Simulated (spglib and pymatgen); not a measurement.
Space group P-1 (No. 2); a = 5.0426 Å, b = 8.5375 Å, c = 9.0880 Å, α = 113.48°, β = 102.21°, γ = 94.10°

```csv
atom,site,symmetry,x,y,z
Ca,2i,1,0.2249,0.7325,0.0524
Zn,2i,1,0.3826,0.6101,0.4113
Zn,2i,1,0.8425,0.0833,0.2881
P,2i,1,0.1098,0.2808,0.6975
P,2i,1,0.3205,0.2087,0.1824
O,2i,1,0.0398,0.4389,0.8323
O,2i,1,0.4418,0.0522,0.1996
O,2i,1,0.0611,0.7275,0.4744
O,2i,1,0.0037,0.8824,0.2846
O,2i,1,0.4327,0.3672,0.3584
O,2i,1,0.3920,0.2567,0.0498
O,2i,1,0.4210,0.2883,0.7047
O,2i,1,0.0006,0.1706,0.1481
```

Task: List all atoms of the conventional cell.

Result: 26 atoms, in fractional coordinates:

| atom | x | y | z |
|---|---|---|---|
| Ca | 0.2249 | 0.7325 | 0.0524 |
| Ca | 0.7751 | 0.2675 | 0.9476 |
| Zn | 0.3826 | 0.6101 | 0.4113 |
| Zn | 0.6174 | 0.3899 | 0.5887 |
| Zn | 0.1575 | 0.9167 | 0.7119 |
| Zn | 0.8425 | 0.0833 | 0.2881 |
| P | 0.1098 | 0.2808 | 0.6975 |
| P | 0.8902 | 0.7192 | 0.3025 |
| P | 0.3205 | 0.2087 | 0.1824 |
| P | 0.6795 | 0.7913 | 0.8176 |
| O | 0.0398 | 0.4389 | 0.8323 |
| O | 0.9602 | 0.5611 | 0.1677 |
| O | 0.4418 | 0.0522 | 0.1996 |
| O | 0.5582 | 0.9478 | 0.8004 |
| O | 0.0611 | 0.7275 | 0.4744 |
| O | 0.9389 | 0.2725 | 0.5256 |
| O | 0.0037 | 0.8824 | 0.2846 |
| O | 0.9963 | 0.1176 | 0.7154 |
| O | 0.4327 | 0.3672 | 0.3584 |
| O | 0.5673 | 0.6328 | 0.6416 |
| O | 0.3920 | 0.2567 | 0.0498 |
| O | 0.6080 | 0.7433 | 0.9502 |
| O | 0.4210 | 0.2883 | 0.7047 |
| O | 0.5790 | 0.7117 | 0.2953 |
| O | 0.0006 | 0.1706 | 0.1481 |
| O | 0.9994 | 0.8294 | 0.8519 |

Coordinates from mp-18308 of the Materials Project (computed, not measured). Worked out with spglib and pymatgen to 0.01 Å.
